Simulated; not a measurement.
Gd (SMILES [Gd]), multiplicity 9 (typed; the unrestricted solution is spin-contaminated) (core potentials on Gd). Base run: HF/def2-TZVP.

Geometry (Å):
```xyz
1

Gd     0.0000     0.0000     0.0000
```
Charge 0, spin multiplicity 9.
Orbitals are unrestricted.
All else is at the program's defaults.

Variants of this job, named by their change:

```csv
change,basis functions,E (Eh),core-seconds (rough)
base,92,-763.40463,10
basis = def2-SV(P),68,-763.38952,7
basis = def2-SVP,77,-763.38974,10
basis = def2-TZVPP,101,-763.40465,20
basis = def2-QZVP,117,-763.40954,30
basis = def2-QZVPP,137,-763.40965,40
```

Totals compare only among sets that treat the same electrons; sets with core potentials leave the core out.
